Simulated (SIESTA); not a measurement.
Band structure of MgGa₃ (P-6m2, 4 atoms in the cell).

```xyz
4
Lattice="3.2123 0.0000 0.0000 -1.6061 2.7819 0.0000 0.0000 0.0000 8.8641" Properties=species:S:1:pos:R:3 pbc="T T T"
Mg     0.0000     0.0000     4.4321
Ga     0.0000     0.0000     0.0000
Ga     1.6061     0.9273     6.7089
Ga     1.6061     0.9273     2.1552
```

Level of theory: LDA PW92, numerical atomic orbitals DZP, PseudoDojo LDA standard norm-conserving potentials (rewritten from UPF to PSML) (SIESTA).

Settings: XC.functional = LDA; XC.authors = PW92; potentials = PseudoDojo LDA standard; PAO.BasisSize = DZP; PAO.EnergyShift = 0.01 Ry; MeshCutoff = 400 Ry; kgrid.MonkhorstPack = 8 8 3; OccupationFunction = MP; OccupationMPOrder = 0; ElectronicTemperature = 0.1 eV; MaxSCFIterations = 150; SCF.Mixer.Method = Pulay; SCF.Mixer.Weight = 0.2; SCF.Mixer.History = 6.

The starting cell comes from a database of computed structures (which also holds hypothetical and non-ambient phases and stackings), without a prior relaxation at this level. Values carry the incompleteness of an atom-centred basis.

Levels in eV from the Fermi level, bands 22 to 27:
```
point     22     23     24     25     26     27
-----  -----  -----  -----  -----  -----  -----
Γ      -7.47  -2.48  -1.73   7.17   7.17   7.21
M      -4.60  -3.02  -2.99  -1.78   1.64   2.64
K      -3.58  -2.46  -1.86  -1.66  -0.69  -0.37
A      -6.01  -5.08   2.12   2.38   7.20   7.20
L      -4.91  -3.58  -1.74  -0.66  -0.42   0.79
H      -4.11  -2.24  -2.24  -1.49  -0.37   0.48
```

Bands cross the Fermi level along this path, so the cell is metallic at this level.

Higher empty bands are left out: an atom-centred basis made for the valence describes them poorly.
